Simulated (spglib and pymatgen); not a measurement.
**SrCuSn2 structure problem**

Data:

```
CELL_PARAMETERS angstrom
      2.31266    -9.68994     0.00000
      2.31266     9.68994     0.00000
      0.00000     0.00000     4.55246
ATOMIC_POSITIONS crystal
  Sr 0.60807 0.39193 0.25000
  Sr 0.39193 0.60807 0.75000
  Cu 0.82414 0.17586 0.25000
  Cu 0.17586 0.82414 0.75000
  Sn 0.75037 0.24963 0.75000
  Sn 0.24963 0.75037 0.25000
  Sn 0.04332 0.95668 0.75000
  Sn 0.95668 0.04332 0.25000
```

Question: Reduce this cell to its standard setting and name the space group.

Answer: Orthorhombic, point group mmm, Pearson symbol oS16; the primitive cell holds 8 atoms. Sites, in one of the equivalent choices of origin:

Space group Cmcm (No. 63); a = 4.6253 Å, b = 19.3799 Å, c = 4.5525 Å, α = 90.00°, β = 90.00°, γ = 90.00°

| atom | site | symmetry | x | y | z |
|---|---|---|---|---|---|
| Sr | 4c | m2m | 0.0000 | 0.6081 | 0.2500 |
| Cu | 4c | m2m | 0.0000 | 0.1759 | 0.7500 |
| Sn | 4c | m2m | 0.0000 | 0.2496 | 0.2500 |
| Sn | 4c | m2m | 0.0000 | 0.0433 | 0.7500 |

Coordinates from mp-30598 of the Materials Project (computed, not measured). By spglib and pymatgen, symprec 0.01 Å.
